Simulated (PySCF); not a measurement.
Gas-phase reaction: SiH4 + 2 F → SiHF2 + 3 H

Method: PySCF energies plus ideal-gas RRHO corrections (1 bar). † marks an energy on the PBE0/def2-TZVP geometry and frequencies; other levels use their own. CCSD(T) freezes the core. 6-31G* has spherical d functions here. Open shells (unrestricted): F (multiplicity 2), SiHF2 (multiplicity 2), H (multiplicity 2); the rest are closed-shell singlets. Spin-orbit splitting is ignored; it lowers the true energy and changes the entropy of F. SiHF2: computed as isolated molecules; such fragments, hydroxides, amides, oligomers or adducts are transient or little studied in the gas. CCSD(T) isn't extrapolated to the basis-set limit.

PBE/def2-TZVP† gives ΔH°(298 K) = -173 kJ.

Q: What do BLYP/def2-TZVP†, HF/6-31G*, CCSD(T)/def2-SVP† give?

A: BLYP/def2-TZVP†: -134 kJ; HF/6-31G*: -17 kJ; CCSD(T)/def2-SVP†: -44 kJ. For scale, ΔH°(298 K) is -173 kJ at this level, -111 kJ at ωB97M-V/def2-TZVP†, and runs from -233 to 123 kJ over the 20 levels computed.
